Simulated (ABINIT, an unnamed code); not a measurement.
An unnamed-code input for a self-consistent single point of SrO (Cm, 2 atoms in the cell) (DFT, LDA (PW92), plane waves, PAW files made with PBE):

Input for the unnamed code:
```yaml
crystal:
  lattice:
    - [0.000000, 2.583785, 2.583785]
    - [2.583785, 0.000000, 2.583785]
    - [2.583785, 2.583785, 0.000000]
  atoms:
    - { symbol: Sr, position: [0.498677, 0.498623, 0.505085] }
    - { symbol: O, position: [0.001323, 0.001377, -0.005085] }
basis:
  ecutwfc: 420.0
kpoints:
  mp_grid: { grid: [8, 8, 8] }
hamiltonian:
  xc: lda
  pseudopotentials: { paw: { folder: ./paw }, kind: paw }
scf:
  occupations: { method: fermi_dirac, width: 0.01 }
output:
  forces: true
  eigenvalues: true
  stress: true
```

Write the same calculation as an input for ABINIT.

This is the input that was run; spellings and numerical settings could be chosen otherwise.

```
# SrO, JTH v2.0 LDA PAW
pp_dirpath "./"
pseudos "Sr.LDA_PW-JTH.xml, O.LDA_PW-JTH.xml"
acell 6.9051042146 6.9051042146 6.9051042146
rprim
         0.0000000000    0.7071067812    0.7071067812
         0.7071067812    0.0000000000    0.7071067812
         0.7071067812    0.7071067812    0.0000000000
natom 2
ntypat 2
znucl 38 8
typat 1 2
xred
         0.4986770000    0.4986230000    0.5050850000
         0.0013230000    0.0013770000    0.9949150000
ecut 24
pawecutdg 48
pawxcdev 0
ixc 7
occopt 3
tsmear 0.00036749
nband 13
kptopt 1
ngkpt 8 8 8
nshiftk 1
shiftk 0 0 0
nstep 80
toldfe 1.0e-09
prtwf 0
prtden 0
```

Basis, cutoffs, solver keys and any potentials are the target program's own. This input uses DFT, LDA (PW92), plane waves, PAW (JTH v2.0 LDA PAW). LDA parametrisations can differ slightly between programs.

The starting cell comes from a database of computed structures (which also holds hypothetical and non-ambient phases and stackings), without a prior relaxation at this level. Its atoms were displaced at random from the sites of space group no. 225.
